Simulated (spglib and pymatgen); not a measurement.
# MgCoGe: one structure

This cell was written in a non-standard basis with a shifted origin.

```yaml
crystal:
  lattice:
    - [-3.61439, -3.03625, -2.74083]
    - [-1.68020, -0.59590, -7.99487]
    - [3.70711, -3.97732, -0.48263]
  atoms:
    - { symbol: Co, position: [0.77238, 0.58946, 0.48974] }
    - { symbol: Co, position: [0.27238, 0.58946, 0.98974] }
    - { symbol: Co, position: [0.77238, 0.58946, 0.98974] }
    - { symbol: Co, position: [0.27238, 0.58946, 0.48974] }
    - { symbol: Ge, position: [0.29799, 0.81385, 0.23974] }
    - { symbol: Ge, position: [0.74677, 0.36507, 0.73974] }
    - { symbol: Ge, position: [0.79799, 0.81385, 0.73974] }
    - { symbol: Ge, position: [0.24677, 0.36507, 0.23974] }
    - { symbol: Mg, position: [0.20499, 0.90685, 0.73974] }
    - { symbol: Mg, position: [0.70499, 0.90685, 0.23974] }
    - { symbol: Mg, position: [0.83977, 0.27207, 0.23974] }
    - { symbol: Mg, position: [0.33977, 0.27207, 0.73974] }
```

Question: Determine the space group and list the independent atoms.

Answer: Tetragonal, point group 4/mmm, Pearson symbol tP6; the primitive cell holds 6 atoms. Sites, in one of the equivalent choices of origin:

Space group P4/nmm, origin choice 1 (No. 129); a = 3.860 Å, b = 3.860 Å, c = 6.107 Å, α = 90.00°, β = 90.00°, γ = 90.00°

| atom | site | symmetry | x | y | z |
|---|---|---|---|---|---|
| Mg | 2c | 4mm | 0.0000 | 0.5000 | 0.3174 |
| Co | 2a | -4m2 | 0.0000 | 0.0000 | 0.0000 |
| Ge | 2c | 4mm | 0.5000 | 0.0000 | 0.2244 |

The structure is the DFT-relaxed one (GGA, GGA+U or r2SCAN) of Materials Project entry mp-1018808. Worked out with spglib and pymatgen to 0.01 Å.
